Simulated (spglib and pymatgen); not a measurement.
# BaLa₂FeS₅ in I4/mcm

Space group I4/mcm (No. 140); a = b = 8.012 Å, c = 13.512 Å, α = β = γ = 90.00°

```
atom  site  symmetry       x       y       z
----  ----  --------  ------  ------  ------
Ba      4a       422  0.0000  0.0000  0.2500
La      8h      m.2m  0.3371  0.1629  0.0000
Fe      4b      -42m  0.0000  0.5000  0.2500
S      16l       ..m  0.1480  0.3520  0.1372
S       4c     4/m..  0.0000  0.0000  0.0000
```

Q: How many optical modes are there at Γ, of which symmetry, and which show in IR and Raman spectra?

A: Point group 4/mmm, 18 atoms in the primitive cell, 54 modes. Γ = 3A1g + 3A2g + 2B1g + 4B2g + 6Eg + 2A1u + 6A2u + 3B1u + B2u + 9Eu. Acoustic: A2u + Eu. IR active: 5A2u + 8Eu. Raman active: 3A1g + 2B1g + 4B2g + 6Eg. Silent: 3A2g + 2A1u + 3B1u + B2u. (Labels as in phonopy's character tables, standard setting.)

Structure: Materials Project mp-16531, relaxed with DFT. Worked out with spglib and pymatgen to 0.01 Å.
